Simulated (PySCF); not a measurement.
Constitutional and geometric isomers with formula C3H4O. Gas-phase values, no solvent. One relaxed conformer stands for each flexible species; it need not be the lowest. Strings in code marks are SMILES.

The T1 excitation (TDA) from two functionals at the same geometries (M06-2X/def2-TZVP), both in PySCF: PBE-D3(BJ)/def2-TZVP and M06-2X/def2-TZVP. Excitations are Tamm–Dancoff values on a coarser integration grid. The basis has no diffuse functions, so Rydberg states are missing or too high.

```
species                          M06-2X/def2-TZVP (eV)
-------------------------------  ---------------------
`C(CO)#C`                                         5.71
`C#COC`                                           6.03
`C1[C@@H]2O[C@H]12`                               5.84
`C=C1CO1`                                         4.96
`C=C=CO`                                          4.30
`OC1C=C1` (H–O–C–C torsion 97°)                   5.13
```

Question: What does PBE-D3(BJ)/def2-TZVP give for each?

Answer: 
- `C(CO)#C`: 5.33
- `C#COC`: 5.68
- `C1[C@@H]2O[C@H]12`: 5.28
- `C=C1CO1`: 4.65
- `C=C=CO`: 3.82
- `OC1C=C1` (H–O–C–C torsion 97°): 4.61
Over these rows, drawn at random from the members with no instability flagged (it was tested for open shells, ions and some series alone), PBE minus M06-2X: mean -0.43 eV, from -0.55 eV to -0.31 eV.
